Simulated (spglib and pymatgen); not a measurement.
Space group Pnma (No. 62); a = 14.2840 Å, b = 3.5897 Å, c = 5.2648 Å, α = β = γ = 90.00°

```
atom  site  symmetry       x       y       z
----  ----  --------  ------  ------  ------
V       4c       .m.  0.0814  0.2500  0.0810
Cd      4c       .m.  0.3208  0.2500  0.1257
O       4c       .m.  0.1925  0.2500  0.8873
O       4c       .m.  0.1107  0.2500  0.3910
O       4c       .m.  0.4441  0.2500  0.4610
```

### Question
How many optical modes are there at Γ, of which symmetry, and which show in IR and Raman spectra?

### Answer
Point group mmm, 20 atoms in the primitive cell, 60 modes. Γ = 10Ag + 5B1g + 10B2g + 5B3g + 5Au + 10B1u + 5B2u + 10B3u. Acoustic: B1u + B2u + B3u. IR active: 9B1u + 4B2u + 9B3u. Raman active: 10Ag + 5B1g + 10B2g + 5B3g. Silent: 5Au. (Labels as in phonopy's character tables, standard setting.)

The structure is the DFT-relaxed one (GGA, GGA+U or r2SCAN) of Materials Project entry mp-556857. By spglib and pymatgen, symprec 0.01 Å.
